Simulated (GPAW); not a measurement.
```
CELL_PARAMETERS angstrom
      0.00000     4.51788     4.51788
      4.51788     0.00000     4.51788
      4.51788     4.51788     0.00000
ATOMIC_POSITIONS crystal
  Sr 0.00502 0.99748 0.99525
  Ca 0.23970 0.25792 0.24915
  Ca 0.75125 0.74340 0.75151
  Ca 0.50403 0.50120 0.50409
```

Method: PBEsol, GPAW PAW datasets PBEsol (made by gpaw-setup) (plane waves; GPAW).

The set-up and first iterations of a GPAW log for SrCa₃ (P1, 4 atoms in the cell):

```
Input parameters:
  convergence: {density: 1e-05}
  kpts: [3 3 3]
  maxiter: 150
  mode: {ecut: 550,
         name: pw}
  nbands: -12
  occupations: {name: methfessel-paxton,
                order: 0,
                width: 0.2}
  symmetry: {symmorphic: False,
             tolerance: 0.0005}
  xc: PBEsol

species:
  Sr:
    name: Strontium
    Z: 38.0
    valence: 10
    core: 28
    charge: 0.0
    file: Sr.PBEsol.gz

    # Using partial waves for Sr as LCAO basis

  Ca:
    name: Calcium
    Z: 20.0
    valence: 10
    core: 10
    charge: 0.0
    file: Ca.PBEsol.gz

    # Using partial waves for Ca as LCAO basis

Reference energy: -141907.243383  # eV

Spin-paired calculation

Convergence criteria:
 Maximum [total energy] change in last 3 cyles: 0.0005 eV / valence electron
 Maximum integral of absolute [dens]ity change: 1e-05 electrons / valence electron
 Maximum integral of absolute [eigenst]ate change: 4e-08 eV^2 / valence electron
   [... lines left out ...]
  Fine grid: 70*70*70 grid
  Total Charge: 0.000000

Density mixing:
  Method: separate
  Backend: pulay
  Linear mixing parameter: 0.05
  old densities: 5
  Damping of long wavelength oscillations: 50

Hamiltonian:
  XC and Coulomb potentials evaluated on a 70*70*70 grid
  External potential:
    NoExternalPotential

XC parameters: PBEsol with 2 nearest neighbor stencil

Number of atoms: 4
Number of atomic orbitals: 20
Number of bands in calculation: 32
Number of valence electrons: 40
Bands to converge: occupied

Density initialized from atomic densities
  20 bands from LCAO basis set
  12 bands from random numbers

Atomic positions and initial magnetic moments

Positions:
   0 Sr    -0.032827    0.001202    0.011295    ( 0.0000,  0.0000,  0.0000)
   1 Ca     2.290870    2.208572    2.248203    ( 0.0000,  0.0000,  0.0000)
   2 Ca     6.753826    6.789313    6.752646    ( 0.0000,  0.0000,  0.0000)
   3 Ca     4.541756    4.554538    4.541481    ( 0.0000,  0.0000,  0.0000)

Unit cell:
           periodic     x           y           z      points  spacing
  1. axis:    yes    0.000000    4.517875    4.517875    35     0.1491
  2. axis:    yes    4.517875    0.000000    4.517875    35     0.1491
  3. axis:    yes    4.517875    4.517875    0.000000    35     0.1491

  Lengths:   6.389240   6.389240   6.389240
  Angles:   60.000000  60.000000  60.000000

Effective grid spacing dv^(1/3) = 0.1626
     iter     time        total  log10-change:
                         energy   eigst   dens
iter:   1 --:--:--    -7.130684
iter:   2 --:--:--    -8.192510   -0.78  -1.65
iter:   3 --:--:--    -8.305124   -1.33  -1.61
iter:   4 --:--:--    -8.329283   -1.77  -1.63
iter:   5 --:--:--    -8.313559   -2.01  -1.67
iter:   6 --:--:--    -8.326037c  -2.55  -2.00
iter:   7 --:--:--    -8.316123c  -2.64  -2.05
iter:   8 --:--:--    -8.318480c  -3.28  -2.49
iter:   9 --:--:--    -8.316204c  -3.79  -2.50
iter:  10 --:--:--    -8.316003c  -4.03  -2.83
```

Problem. How does the run end?

Solution. The run converged in 26 iterations. Convergence of the loop says nothing yet on basis, mesh or lower states. It ends on: free energy E − TS (from the program's reference atoms) -8.4109 eV; Fermi level (on the code's own zero) 3.26 eV; pressure -0.95 GPa; largest force (vector length) 0.131 eV/Å. The log goes on:

```
   [... 4 lines left out ...]
iter:  15 --:--:--    -8.316009c  -6.45  -3.91
iter:  16 --:--:--    -8.316015c  -6.72  -3.99
iter:  17 --:--:--    -8.315998c  -7.02  -4.12
iter:  18 --:--:--    -8.315991c  -7.35  -4.20
iter:  19 --:--:--    -8.315993c  -7.66c -4.25
iter:  20 --:--:--    -8.315985c  -7.49c -4.43
iter:  21 --:--:--    -8.315987c  -8.62c -4.50
iter:  22 --:--:--    -8.315991c  -7.69c -4.53
iter:  23 --:--:--    -8.315984c  -8.02c -4.63
iter:  24 --:--:--    -8.315986c  -8.80c -4.68
iter:  25 --:--:--    -8.315984c  -8.81c -4.74
iter:  26 --:--:--    -8.315986c  -8.76c -5.01c
Converged after 26 iterations.

Dipole moment: (1.138267, -0.132581, -0.469139) |e|*Ang

Energy contributions relative to reference atoms: (reference = -141907.243383)

Kinetic:         -3.006637
Potential:      +10.902976
External:        +0.000000
XC:             -14.452217
Entropy (-ST):   -0.189896
Local:           -1.665160
SIC:             +0.000000
--------------------------
Free energy:     -8.410934
Extrapolated:    -8.315986

Showing only first 2 kpts
 Kpt  Band  Eigenvalues  Occupancy
  0    18      3.30142    0.78827
  0    19      3.47722    0.13062
  0    20      3.47883    0.12775
  0    21      3.48131    0.12341

  1    18      3.30133    0.78873
  1    19      3.30870    0.74894
  1    20      3.51146    0.07946
  1    21      3.52236    0.06713

Fermi level: 3.26344

No gap
No difference between direct/indirect transitions
Energy (eV): -8.315986

Forces in eV/Ang:
  0 Sr    0.07452   -0.03429   -0.04970
  1 Ca   -0.06300    0.10522    0.04522
  2 Ca    0.02051    0.01777    0.06895
  3 Ca   -0.03203   -0.08868   -0.06449

Stress tensor:
     0.005889     0.000060    -0.000172
     0.000060     0.005942     0.000107
    -0.000172     0.000107     0.005950
Stress (GPa, Voigt): [ 0.9435  0.952   0.9533  0.0172 -0.0276  0.0096]
```

For comparison: a first run (DFT LDA (Perdew-Wang 92), plane waves, GPAW PAW datasets LDA (gpaw-data 1.0.1)) was changed to give this one (xc: LDA → PBEsol; potentials: GPAW PAW datasets PBEsol (made by gpaw-setup)), and from it to this one the pressure goes from -1.92 to -0.95 GPa and the largest force goes from 0.114 to 0.131 eV/Å.

The starting cell comes from a database of computed structures (which also holds hypothetical and non-ambient phases and stackings), without a prior relaxation at this level. Its atoms were displaced at random from the sites of space group no. 225.

The run was DFT PBEsol, plane waves, GPAW PAW datasets PBEsol (made by gpaw-setup). Main settings of its input:

mode: pw
ecut: 550 eV
xc: PBEsol
kpts: 3 3 3
mesh shift (steps): 0 0 0
occupations.name: methfessel-paxton
occupations.width: 0.2 eV
occupations.order: 0
nbands: -12
convergence.density: 1e-05 e/electron
symmetry.symmorphic: false
symmetry.tolerance: 0.0005
